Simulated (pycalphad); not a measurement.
All values are pycalphad results on the COST 507 light-alloy database (1999) (1 atm), not direct measurements. No gas phase is included, though pure Al would boil below 3050 K. These are 1990s assessments: newer ones move some temperatures and phases. Diffusion is slow at the low end, where real alloys seldom reach equilibrium.

Question: How does the equilibrium phase assembly of W-1.826Al (wt.%) change on cooling from 3050 K to 550 K?

Answer: 
| T (K) | phases above | phases below |
|---|---|---|
| 1925.6 | BCC_A2 + LIQUID | AL2W + BCC_A2 |
| 1801.6 | AL2W + BCC_A2 | BCC_A2 |
| 1276.8 | BCC_A2 | AL4W + BCC_A2 |
Changes were sought between steps of 100 K, so a narrower field can be missed. At the top of the range, 3050 K, the alloy is not yet fully liquid: it holds BCC_A2 + LIQUID.

Database names, with the compositions (at.%) that they take in these runs: AL2W: Al 67 W 33; AL4W: Al 80 W 20. BCC_A2 is bcc.
